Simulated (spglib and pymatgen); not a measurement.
The cell below is in an arbitrary setting: basis, origin, orientation and order of atoms are not standard.

```
CELL_PARAMETERS angstrom
     18.41444     0.00000    -8.07590
      0.00000    -8.07026     0.00000
     -9.20722    -4.03513     0.00000
ATOMIC_POSITIONS crystal
  Er 0.15456 0.29898 0.54488
  Er 0.65456 0.29898 0.54488
  Er 0.40456 0.04568 0.54488
  Er 0.90456 0.05228 0.54488
  Er 0.90456 0.55228 0.54488
  Er 0.40456 0.54568 0.54488
  Ru 0.78196 0.79878 0.79968
  Ru 0.15456 0.46818 0.20648
  Ru 0.65456 0.12978 0.88328
  Ru 0.02716 0.05358 0.29008
  Ru 0.28196 0.54438 0.79968
  Ru 0.52716 0.79918 0.29008
  Ru 0.15456 0.12978 0.88328
  Ru 0.65456 0.46818 0.20648
  Si 0.65976 0.90388 0.78968
  Si 0.38196 0.45018 0.23428
  Si 0.88196 0.69298 0.76508
  Si 0.88196 0.45838 0.23428
  Si 0.15456 0.59338 0.95608
  Si 0.15456 0.00458 0.13368
  Si 0.48846 0.13148 0.21268
  Si 0.92716 0.14778 0.85548
  Si 0.65456 0.59338 0.95608
  Si 0.32066 0.79928 0.87708
  Si 0.14936 0.14868 0.30008
  Si 0.82066 0.46648 0.87708
  Si 0.65456 0.00458 0.13368
  Si 0.15976 0.68368 0.32088
  Si 0.42716 0.90498 0.32468
  Si 0.15976 0.44928 0.78968
  Si 0.65976 0.13828 0.32088
  Si 0.14936 0.91428 0.76888
  Si 0.64936 0.69408 0.30008
  Si 0.38196 0.68478 0.76508
  Si 0.64936 0.45968 0.76888
  Si 0.98846 0.79868 0.21268
  Si 0.92716 0.91318 0.32468
  Si 0.42716 0.13958 0.85548
```

Problem. Find the space group, the conventional cell and the occupied Wyckoff positions.

Solution. Orthorhombic, point group mmm, Pearson symbol oS76; the primitive cell holds 38 atoms. Sites, in one of the equivalent choices of origin:

Space group Cmce (No. 64); a = 18.4144 Å, b = 8.0703 Å, c = 8.0759 Å, α = 90.00°, β = 90.00°, γ = 90.00°

| atom | site | symmetry | x | y | z |
|---|---|---|---|---|---|
| Er | 8e | .2. | 0.2500 | 0.2533 | 0.2500 |
| Er | 4a | 2/m.. | 0.0000 | 0.0000 | 0.0000 |
| Si | 16g | 1 | 0.3828 | 0.2273 | 0.0052 |
| Si | 16g | 1 | 0.1173 | 0.0041 | 0.2726 |
| Si | 8d | 2.. | 0.2944 | 0.0000 | 0.0000 |
| Si | 8f | m.. | 0.0000 | 0.3336 | 0.1661 |
| Ru | 8f | m.. | 0.0000 | 0.1272 | 0.3726 |
| Ru | 8d | 2.. | 0.1692 | 0.0000 | 0.0000 |

Structure: Materials Project mp-5354, relaxed with DFT. By spglib and pymatgen, symprec 0.01 Å.
